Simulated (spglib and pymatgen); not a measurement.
Simulated powder pattern, Cu Kα, λ = 1.54184 Å (kinematic, ideal powder, no thermal factors, no anomalous dispersion; the 14 strongest lines at most, above 1 %, up to 2θ = 90°):

```
2θ (°)  I/Imax (%)
------  ----------
22.61           27
28.75           23
28.78           21
31.43           89
33.56          100
33.63           97
39.95           20
39.97           21
46.10           35
46.17           22
46.64           43
46.70           42
50.32           16
56.87           21
```

Pick the candidate that matches the pattern.
A) KH3O2, P2₁/c (No. 14), a = 5.7810 Å, b = 5.6918 Å, c = 7.8753 Å, α = γ = 90.00°, β = 109.79°
B) SrH2O2, Pnma (No. 62), a = 9.8384 Å, b = 3.9130 Å, c = 6.0106 Å, α = β = γ = 90.00°
C) KPO3, Pnma (No. 62), a = 4.4453 Å, b = 5.8167 Å, c = 12.4259 Å, α = β = γ = 90.00°
D) K4ZrO4, P-1 (No. 2), a = 6.5537 Å, b = 6.5606 Å, c = 9.7762 Å, α = 72.07°, β = 80.16°, γ = 67.13°

A, KH3O2, P2₁/c (No. 14), a = 5.7810 Å, b = 5.6918 Å, c = 7.8753 Å, α = γ = 90.00°, β = 109.79°

Other candidates: SrH2O2, DFT-relaxed, Materials Project mp-27425; K4ZrO4, DFT-relaxed, Materials Project mp-1211624; KPO3, DFT-relaxed, Materials Project mp-13981.

Structure: Materials Project mp-28263, relaxed with DFT. (spglib and pymatgen; tolerance 0.01 Å.)
